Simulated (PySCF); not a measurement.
H$_{4}$Al$_{2}$Cl$_{2}$, singlet, geometry from GFN2-xTB (such geometries of metal compounds can be far from the true shape); MP2/cc-pVDZ (PySCF).

PySCF was given this input:
```python
from pyscf import gto, scf, mp

mol = gto.Mole()
mol.atom = '''
    Al    1.55620752   -0.01473727    0.00364963
    Al   -1.55620752    0.01473727   -0.00364963
    Cl    0.01456879    1.54563243    0.02913942
    H     2.25190098   -0.04718921    1.37716227
    H     2.25882487    0.00447267   -1.36658368
    Cl   -0.01456879   -1.54563243   -0.02913942
    H    -2.25882487   -0.00447267    1.36658368
    H    -2.25190098    0.04718921   -1.37716227
'''
mol.basis = 'cc-pvdz'
mol.verbose = 4
mol.build()

mf = scf.RHF(mol)
mf.kernel()

pt = mp.MP2(mf, frozen=20)
pt.kernel()
print('E(MP2) = %.10f' % pt.e_tot)
```

The log (banner, timings and long lists left out):

```
PySCF version 2.14.0

[INPUT] verbose = 4
[INPUT] num. atoms = 8
[INPUT] num. electrons = 64
[INPUT] charge = 0
[INPUT] spin (= nelec alpha-beta = 2S) = 0
[INPUT] symmetry False subgroup None
[INPUT] Mole.unit = angstrom
[INPUT] Symbol           X                Y                Z      unit          X                Y                Z       unit  Magmom
[INPUT]  1 Al     1.556207520000  -0.014737270000   0.003649630000 AA    2.940806005789  -0.027849404124   0.006896801156 Bohr   0.0
[INPUT]  2 Al    -1.556207520000   0.014737270000  -0.003649630000 AA   -2.940806005789   0.027849404124  -0.006896801156 Bohr   0.0
[INPUT]  3 Cl     0.014568790000   1.545632430000   0.029139420000 AA    0.027531023066   2.920821981946   0.055065523229 Bohr   0.0
[INPUT]  4 H      2.251900980000  -0.047189210000   1.377162270000 AA    4.255476111840  -0.089174682935   2.602459519384 Bohr   0.0
[INPUT]  5 H      2.258824870000   0.004472670000  -1.366583680000 AA    4.268560367656   0.008452121346  -2.582468881500 Bohr   0.0
[INPUT]  6 Cl    -0.014568790000  -1.545632430000  -0.029139420000 AA   -0.027531023066  -2.920821981946  -0.055065523229 Bohr   0.0
[INPUT]  7 H     -2.258824870000  -0.004472670000   1.366583680000 AA   -4.268560367656  -0.008452121346   2.582468881500 Bohr   0.0
[INPUT]  8 H     -2.251900980000   0.047189210000  -1.377162270000 AA   -4.255476111840   0.089174682935  -2.602459519384 Bohr   0.0

nuclear repulsion = 340.448349984325
number of shells = 32
number of NR pGTOs = 192
number of NR cGTOs = 92
basis = cc-pvdz
ecp = {}

******** <class 'pyscf.scf.hf.RHF'> ********
method = RHF
initial guess = minao
damping factor = 0
level_shift factor = 0
DIIS = <class 'pyscf.scf.diis.CDIIS'>
diis_start_cycle = 1
diis_space = 8
diis_damp = 0
SCF conv_tol = 1e-09
SCF conv_tol_grad = None
SCF max_cycles = 50
direct_scf = True
direct_scf_tol = 1e-13
Set gradient conv threshold to 3.16228e-05
Initial guess from minao.
init E= -1405.65404037244
  HOMO = -0.319104708395893  LUMO = 0.0437829871338828  gap/eV = 9.87468
cycle= 1 E= -1405.25870442671  delta_E= 0.395  |g|= 0.296  |ddm|= 1.95
  HOMO = -0.432560427150624  LUMO = 0.0662895493606226  gap/eV = 13.57440
cycle= 2 E= -1405.29542488854  delta_E= -0.0367  |g|= 0.0899  |ddm|= 0.482
  HOMO = -0.418879779022853  LUMO = 0.0797120098052915  gap/eV = 13.56737
cycle= 3 E= -1405.29858070608  delta_E= -0.00316  |g|= 0.0261  |ddm|= 0.112
  HOMO = -0.420172868591432  LUMO = 0.0805152955542487  gap/eV = 13.62442
cycle= 4 E= -1405.2989213787  delta_E= -0.000341  |g|= 0.00273  |ddm|= 0.0481
  HOMO = -0.420418297312357  LUMO = 0.0802636511842016  gap/eV = 13.62425
cycle= 5 E= -1405.29892697161  delta_E= -5.59e-06  |g|= 0.000686  |ddm|= 0.00598
  HOMO = -0.420457755460216  LUMO = 0.0802245823659637  gap/eV = 13.62426
cycle= 6 E= -1405.29892730935  delta_E= -3.38e-07  |g|= 0.000193  |ddm|= 0.00139
  HOMO = -0.420440153755825  LUMO = 0.0802372777706175  gap/eV = 13.62413
cycle= 7 E= -1405.29892733476  delta_E= -2.54e-08  |g|= 3.85e-05  |ddm|= 0.000379
  HOMO = -0.420441197666424  LUMO = 0.0802349648505065  gap/eV = 13.62409
cycle= 8 E= -1405.29892733584  delta_E= -1.08e-09  |g|= 5.07e-06  |ddm|= 9.03e-05
  HOMO = -0.420441444857333  LUMO = 0.0802345872055152  gap/eV = 13.62409
cycle= 9 E= -1405.29892733587  delta_E= -3.07e-11  |g|= 6.66e-07  |ddm|= 1.14e-05
  HOMO = -0.420441443743654  LUMO = 0.0802345794019401  gap/eV = 13.62409
Extra cycle  E= -1405.29892733586  delta_E= 3.87e-12  |g|= 2.29e-07  |ddm|= 1.48e-06
converged SCF energy = -1405.29892733586

******** <class 'pyscf.mp.mp2.RMP2'> ********
nocc = 12, nmo = 72
frozen orbitals 20
E(RMP2) = -1405.71731243183  E_corr = -0.418385095965348
E(SCS-RMP2) = -1405.71868327673  E_corr = -0.419755940867632
E_corr(same-spin) = -0.0949686626432145
E_corr(oppo-spin) = -0.323416433322133
E(MP2) = -1405.7173124318
```
